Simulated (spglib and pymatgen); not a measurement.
Sr$_{2}$SnO$_{4}$: a form to analyse

```yaml
crystal:
  lattice:
    - [5.77744, 0.00000, 0.00000]
    - [0.00000, 5.77744, 0.00000]
    - [0.00000, 0.00000, 12.53448]
  atoms:
    - { symbol: Sr, position: [0.76126, 0.26126, 0.39685] }
    - { symbol: Sr, position: [0.23874, 0.26126, 0.89685] }
    - { symbol: Sr, position: [0.23874, 0.73874, 0.39685] }
    - { symbol: Sr, position: [0.76126, 0.73874, 0.89685] }
    - { symbol: Sr, position: [0.26126, 0.23874, 0.60315] }
    - { symbol: Sr, position: [0.73874, 0.23874, 0.10315] }
    - { symbol: Sr, position: [0.73874, 0.76126, 0.60315] }
    - { symbol: Sr, position: [0.26126, 0.76126, 0.10315] }
    - { symbol: Sn, position: [0.75000, 0.25000, 0.75000] }
    - { symbol: Sn, position: [0.25000, 0.25000, 0.25000] }
    - { symbol: Sn, position: [0.25000, 0.75000, 0.75000] }
    - { symbol: Sn, position: [0.75000, 0.75000, 0.25000] }
    - { symbol: O, position: [0.71391, 0.21391, 0.58724] }
    - { symbol: O, position: [0.28609, 0.21391, 0.08724] }
    - { symbol: O, position: [0.28609, 0.78609, 0.58724] }
    - { symbol: O, position: [0.71391, 0.78609, 0.08724] }
    - { symbol: O, position: [0.21391, 0.28609, 0.41276] }
    - { symbol: O, position: [0.78609, 0.28609, 0.91276] }
    - { symbol: O, position: [0.78609, 0.71391, 0.41276] }
    - { symbol: O, position: [0.21391, 0.71391, 0.91276] }
    - { symbol: O, position: [0.00000, 0.00000, 0.25000] }
    - { symbol: O, position: [0.50000, 0.50000, 0.75000] }
    - { symbol: O, position: [0.50000, 0.50000, 0.25000] }
    - { symbol: O, position: [0.00000, 0.00000, 0.75000] }
    - { symbol: O, position: [0.50000, 0.00000, 0.77473] }
    - { symbol: O, position: [0.50000, 0.00000, 0.27473] }
    - { symbol: O, position: [0.00000, 0.50000, 0.22527] }
    - { symbol: O, position: [0.00000, 0.50000, 0.72527] }
```

Question: Write the same structure as an XYZ file.

Answer: 
```xyz
28
Lattice="5.7774 0.0000 0.0000 0.0000 5.7774 0.0000 0.0000 0.0000 12.5345" Properties=species:S:1:pos:R:3 pbc="T T T"
Sr     4.3981     1.5094     4.9743
Sr     1.3793     1.5094    11.2415
Sr     1.3793     4.2680     4.9743
Sr     4.3981     4.2680    11.2415
Sr     1.5094     1.3793     7.5602
Sr     4.2680     1.3793     1.2929
Sr     4.2680     4.3981     7.5602
Sr     1.5094     4.3981     1.2929
Sn     4.3331     1.4444     9.4009
Sn     1.4444     1.4444     3.1336
Sn     1.4444     4.3331     9.4009
Sn     4.3331     4.3331     3.1336
O      4.1246     1.2359     7.3607
O      1.6529     1.2359     1.0935
O      1.6529     4.5416     7.3607
O      4.1246     4.5416     1.0935
O      1.2359     1.6529     5.1737
O      4.5416     1.6529    11.4410
O      4.5416     4.1246     5.1737
O      1.2359     4.1246    11.4410
O      0.0000     0.0000     3.1336
O      2.8887     2.8887     9.4009
O      2.8887     2.8887     3.1336
O      0.0000     0.0000     9.4009
O      2.8887     0.0000     9.7108
O      2.8887     0.0000     3.4436
O      0.0000     2.8887     2.8236
O      0.0000     2.8887     9.0909
```

Coordinates from mp-4287 of the Materials Project (computed, not measured). By spglib and pymatgen, symprec 0.01 Å.
